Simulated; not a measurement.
# BaAlPb (built on the sites of a database entry of BaAlGe): phonons and vibrational spectra, part 3 of 3

The cell of BaAlPb (built on the sites of a database entry of BaAlGe) is at rest. What are its phonons? After the zone centre comes a 3×3×2 q mesh on a 12×12×8 k mesh.

DFT LDA, scalar-relativistic, plane waves, PAW.

So far, highest frequency on the path or at a solved wavevector (cm⁻¹): step 3 (response at finite wavevector) 282.

The structure was built from a prototype and need not be the compound's stable phase.

**4. The same by displaced supercells**

Finite displacements in a 2×2×2 supercell give force constants from forces alone. They are exact at the wavevectors that the supercell holds, where they check the linear-response result.

File input.yaml:

```yaml
crystal:
  lattice:
    - [4.6766645415, -3.0216e-06, 0.0]
    - [-2.3383296539, 4.0501118087, 0.0]
    - [0.0, 0.0, 4.9719999383]
  atoms:
    - { symbol: Ba, position: [0.0, 0.0, 0.0] }
    - { symbol: Al, position: [0.6666666667, 0.3333333333, 0.5] }
    - { symbol: Pb, position: [0.3333333333, 0.6666666667, 0.5] }
kpoints:
  mp_grid: { grid: [12, 12, 8] }
hamiltonian:
  xc: lda
scf:
  occupations: { method: methfessel_paxton, width: 0.2 }
output:
  eigenvalues: true
phonons:
  method: fd
  supercell: [2, 2, 2]
  temperatures: { t_max: 1000, t_step: 50 }
  qpath:
    path:
      - [[0.0, 0.0, 0.0], [0.5, 0.0, 0.0], [0.33333333, 0.33333333, 0.0], [0.0, 0.0, 0.0], [0.0, 0.0, 0.5], [0.5, 0.0, 0.5], [0.33333333, 0.33333333, 0.5], [0.0, 0.0, 0.5]]
      - [[0.5, 0.0, 0.5], [0.5, 0.0, 0.0]]
      - [[0.33333333, 0.33333333, 0.5], [0.33333333, 0.33333333, 0.0]]
    npoints: 10
```

Launch:

```sh
dft run input.yaml --threads 8 --pin off --max-ram 14336MiB --backend cpu --events-out ev --progress --plain --runs-dir out
```

Numbers of over 12 decimals in the logs are rounded to 6 here.

The log of the run:

```text
[...]
Crystal: 24 atoms, lattice volume = 753.397 Å³
Basis set: ecut = 420 eV, 14745 PW (Γ)
Bands: 134, of which v1, the nominal top of the filled ones, is band 108 counted from 1 (107 counted from 0)
Symmetry: 96 space group operations
k-points: 21 of 144 (time reversal used)
[...]
SCF iter   1: F=—  HF=-143167.555405 eV  |F-HF|=—  |Δ(HF+E_count)|=         —  Δρ=5.18e-8  dr2=3.19e-11  ethr=1.00e-12  ⟨swp⟩=3.0  Hψ=7198  notcnv=0  defer=5
[...]
SCF iter   2: F=-143167.555405 eV  HF=-143167.555405 eV  |F-HF|=2.91e-11  |Δ(HF+E_count)|=  5.82e-11  S|Δr|=    0.00e0  Δρ=3.28e-8  dr2=1.50e-11  ethr=1.00e-12  ⟨swp⟩=4.1  Hψ=7955  notcnv=0
SCF 1 converged in 2 iterations: F = -143167.555405 eV  dr2 = 1.50e-11
[...]
Symmetry: 1 space group operations
k-points: 76 of 144 (time reversal used)
iter 1 solved again at ethr=1.65e-8 eV; its pass at ethr=3.10e-3 eV (dr2=3.56e-5 eV) is discarded
[...]
SCF iter   8: F=-143167.555395 eV  HF=-143167.555395 eV  |F-HF|=0.00e0  |Δ(HF+E_count)|=    0.00e0  S|Δr|=    0.00e0  Δρ=1.39e-8  dr2=2.89e-12  ethr=1.00e-12  ⟨swp⟩=6.7  Hψ=45782  notcnv=0
SCF 2 converged in 8 iterations: F = -143167.555395 eV  dr2 = 2.89e-12
[...]
SCF iter   7: F=-143167.555389 eV  HF=-143167.555389 eV  |F-HF|=0.00e0  |Δ(HF+E_count)|=    0.00e0  S|Δr|=    0.00e0  Δρ=1.67e-8  dr2=4.75e-12  ethr=1.00e-12  ⟨swp⟩=7.0  Hψ=46804  notcnv=0
SCF 3 converged in 7 iterations: F = -143167.555389 eV  dr2 = 4.75e-12
[...]
SCF iter   7: F=-143167.555391 eV  HF=-143167.555391 eV  |F-HF|=0.00e0  |Δ(HF+E_count)|=  2.91e-11  S|Δr|=    0.00e0  Δρ=1.35e-8  dr2=2.48e-12  ethr=1.00e-12  ⟨swp⟩=6.9  Hψ=46360  notcnv=0
SCF 4 converged in 7 iterations: F = -143167.555391 eV  dr2 = 2.48e-12
[...]
SCF converged after 2 iterations
[...]
Free energy (F): -143167.555405 eV
[...]
Internal energy: -143167.561108 eV  (E = F + TS)
E sigma→0 (E₀):  -143167.556831 eV
Entropy (-TS):   0.005703 eV (0.238 meV/atom)
Fermi energy:    8.514847 eV
[...]
--- Band table (eV; the first three rows and the last of 21) ---
  k-point 0: bands = [... 104 lower, 7.7940, 7.8553, 7.8553, 7.8553, 7.8959, 7.8959, 7.8959, 7.9802, ... 22 higher]
  k-point 1: bands = [... 104 lower, 7.7168, 7.9100, 7.9147, 7.9147, 7.9147, 7.9787, 7.9787, 7.9787, ... 22 higher]
  k-point 2: bands = [... 104 lower, 7.7600, 7.7600, 8.1226, 8.1226, 8.1226, 8.1226, 8.1226, 8.1226, ... 22 higher]
  k-point 20: bands = [... 104 lower, 8.2177, 8.2177, 8.9594, 8.9594, 8.9594, 8.9594, 8.9594, 8.9594, ... 22 higher]
--- Phonons: 3 displaced members + reference (amplitude 0.0025 Å, Σ member SCF iterations 22) ---
  symmetry images taken by strict's conditions (phonons.symmetry_images: auto; settled by the asymmetry read); asymmetry of the core-correction force 2.9e-7 eV/Å at the most on a site, 4.3e-6 eV/Å summed over every site of the supercell
  ASR residual: 3.031e-4 → 0.000e0 eV/Å²; symmetrization residual: 1.754e-4 eV/Å²
  largest component of a force at the reference: 5.3e-17 eV/Å
  ASR residual per site (eV/Å²): 2.51e-4 3.03e-4 2.58e-4
  Γ frequencies (cm⁻¹): -60.34 0.00 0.00 0.00 88.18 88.18 102.54 282.28 282.28
[...]
```

The job ended after 4.8 min (8 threads of Arm Neoverse V2, shared host; peak memory 8 GiB; 38 min of CPU time).

This step gave:

| Quantity | Value |
| --- | --- |
| atoms in the supercell | 24 |
| sum-rule residual before enforcement | 3.03e-4 eV/Å² |
| lowest frequency on the path | -89.62 cm⁻¹ |
| lowest optical zone-centre mode | -60.34 cm⁻¹ |

Interpolated from a 2×2×2 supercell. Phonon branches along the path, in cm⁻¹:

| point | branch 1 | branch 2 | branch 3 | branch 4 | branch 5 | branch 6 | branch 7 | branch 8 | branch 9 |
| --- | --- | --- | --- | --- | --- | --- | --- | --- | --- |
| Γ | -60 | 0 | 0 | 0 | 88 | 88 | 102 | 282 | 282 |
| halfway | -59 | 33 | 36 | 64 | 83 | 86 | 98 | 279 | 280 |
| M | -56 | 50 | 53 | 73 | 77 | 90 | 101 | 276 | 276 |
| halfway | -50 | 44 | 59 | 73 | 76 | 89 | 102 | 272 | 279 |
| K | -40 | 36 | 66 | 72 | 75 | 88 | 105 | 270 | 279 |
| halfway | -57 | 35 | 42 | 70 | 81 | 87 | 96 | 277 | 280 |
| Γ | -60 | 0 | 0 | 0 | 88 | 88 | 102 | 282 | 282 |
| halfway | -72 | 34 | 34 | 44 | 84 | 84 | 99 | 282 | 282 |
| A | -84 | 53 | 53 | 66 | 76 | 76 | 92 | 282 | 282 |
| halfway | -86 | 49 | 54 | 65 | 74 | 82 | 99 | 277 | 279 |
| L | -89 | 32 | 56 | 72 | 78 | 85 | 104 | 271 | 276 |
| halfway | -89 | 30 | 60 | 74 | 80 | 83 | 102 | 268 | 278 |
| H | -90 | 28 | 63 | 78 | 80 | 85 | 98 | 266 | 278 |
| halfway | -86 | 45 | 56 | 68 | 74 | 82 | 100 | 275 | 279 |
| A | -84 | 53 | 53 | 66 | 76 | 76 | 92 | 282 | 282 |
| jump to L | -89 | 32 | 56 | 72 | 78 | 85 | 104 | 271 | 276 |
| halfway | -73 | 38 | 54 | 75 | 79 | 84 | 103 | 273 | 276 |
| M | -56 | 50 | 53 | 73 | 77 | 90 | 101 | 276 | 276 |
| jump to H | -90 | 28 | 63 | 78 | 80 | 85 | 98 | 266 | 278 |
| halfway | -70 | 32 | 64 | 75 | 77 | 86 | 102 | 268 | 279 |
| K | -40 | 36 | 66 | 72 | 75 | 88 | 105 | 270 | 279 |

The phonon branches as a text plot (rows in cm⁻¹):

```
    275 |********************************************************
    259 |                                   ***             *
    244 |
    228 |
    213 |
    197 |
    182 |
    166 |
    151 |
    135 |
    120 |
    104 |**** *********  *******     **************   ***********
     89 |********************************************************
     73 |    ************       *********************************
     58 |  ** ****** **         ********************************
     42 |   **************    ***    ***       ***     *****    *
     27 | ***            **   **        *******       *     ****
     11 |**               ** *
     -4 |                   *
    -20 |
    -35 |          **                                           *
    -51 |    ******  ****                                 **   *
    -66 |****            *******                        **    *
    -82 |                       ************************    **
         Γ      M   K       Γ     A      L   H      A|L   M|H   K
```

Tetrahedra on a 16×16×14 mesh, mean over bins of 5 cm-1. Interpolated from a 2×2×2 supercell. The phonon density of states by wavenumber; read off at these points:

| wavenumber (cm⁻¹) | phonon density of states (1/cm⁻¹/cell) |
| --- | --- |
| -88 | 0.0305 |
| -72 | 0.0207 |
| -62 | 0.0294 |
| -48 | 0.00364 |
| -38 | 0 |
| -22 | 0 |
| -12 | 0 |
| 2 | 5.0e-5 |
| 12 | 0.00157 |
| 28 | 0.0144 |
| 38 | 0.0908 |
| 42 | 0.0571 |
| 52 | 0.0678 |
| 68 | 0.0192 |
| 78 | 0.201 |
| 92 | 0.0111 |
| 102 | 0.103 |
| 118 | 0 |
| 128 | 0 |
| 142 | 0 |
| 152 | 0 |
| 168 | 0 |
| 182 | 0 |
| 192 | 0 |
| 208 | 0 |
| 218 | 0 |
| 232 | 0 |
| 242 | 0 |
| 258 | 0 |
| 268 | 0.0237 |
| 278 | 0.221 |
| 282 | 0.0641 |

At Γ the two methods differ by at most 0.0 cm⁻¹.

**5. Summary of results**

```yaml
space_group_within_0p01_a: P-6m2
volume_per_atom: 31.4 Å³
electronic_character: no gap on this mesh
highest_optical_mode_at_the_zone_centre_no_lo_to_term: 282 cm⁻¹
lowest_optical_zone_centre_mode: -60.4 cm⁻¹
lowest_mode_on_the_q_mesh_acoustic_modes_at_gamma_apart: -95.1 cm⁻¹
highest_frequency_on_the_path_or_at_a_solved_wavevector: 282 cm⁻¹
imaginary_modes_on_the_3x3x2_q_mesh: yes
```

In words: Modes are clearly imaginary (beyond 10i cm⁻¹) at 6 of the 6 irreducible wavevectors, most at q = (0.333, 0.333, -0.5) (95.1i cm⁻¹), so this structure is not a minimum of the energy. The optical modes at Γ span -60 to 282 cm⁻¹ (negative means imaginary). The highest mode in this list at Γ, 282.3 cm⁻¹, is mostly motion of Al (90 % of the kinetic energy). Finite displacements and linear response differ by 0.0 cm⁻¹ in the highest zone-centre mode. With no gap, or one that is small against the smearing, the frequencies hang on the k mesh and the smearing, most of all near Kohn anomalies. The phonon runs are without spin polarisation, although the cell has an odd electron count. Spin-orbit coupling is left out, which can matter for the heavy elements here. The starting cell was built on a prototype and not taken from a measurement, so the phase need not exist. These are harmonic frequencies at zero temperature: anharmonic shifts, linewidths and thermal expansion are left out.

[Logs are printed without paths, hosts, clocks, repeated set-up lines and the standing remarks that a program may print on its own settings, such as how far it seeks lower states.]

[Hosts, paths, dates, database ids (printed as entryN), source tags and the programs' standing remarks are cut or masked in the printed files.]
